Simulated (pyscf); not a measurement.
Structures and frequencies: ωB97X-D3(BJ)/def2-SVP in PySCF.

Problem. Estimate the classical barrier height and the reaction energy of H₂C=CH–O–O• + H₂ → H₂C=CH–O–OH + H• at ωB97M-D3(BJ)/def2-TZVP. The step runs on the doublet surface, breaks H–H and forms H–O; take the separated reactants as zero.

Solution. ΔE‡ = 1.09 eV, ΔE = +0.73 eV. Zero-point energy shifts the barrier by -0.03 eV. It is a hydrogen abstraction, with an imaginary mode of 1839i cm⁻¹. H₂C=CH–O–O• lies 3.54 eV over its isomer •H₂C–C(=O)–OH, and others may lie lower still (electronic energy, ωB97M-D3(BJ)). H₂C=CH–O–OH lies 4.15 eV over its isomer H₃C–C(=O)–OH, and others may lie lower still (electronic energy, ωB97M-D3(BJ)). One saddle was located; it need not be the lowest between these sides. The angle at the transferred H is 173°.
